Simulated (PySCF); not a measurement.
Gas-phase reaction: 5 GeH4 + C3H4 (allene) + C2H6 → 5 CH3GeH3

Method: PySCF energies plus ideal-gas RRHO corrections (1 bar). † marks an energy on the PBE0/def2-TZVP geometry and frequencies; other levels use their own. 6-31G* has spherical d functions here. All species are closed-shell singlets. B3LYP is the form with VWN-RPA correlation. Ge: all electrons, no relativistic terms.

HF/def2-TZVP† gives ΔH°(298 K) = -277 kJ.

**Question.** What do B3LYP/6-31G*, PBE/def2-SVP, HF/6-31G* give?

**Answer.** B3LYP/6-31G*: -285 kJ; PBE/def2-SVP: -303 kJ; HF/6-31G*: -277 kJ. For scale, ΔH°(298 K) is -277 kJ at this level, -330 kJ at ωB97M-V/def2-TZVP†, and runs from -374 to -188 kJ over the 20 levels computed.
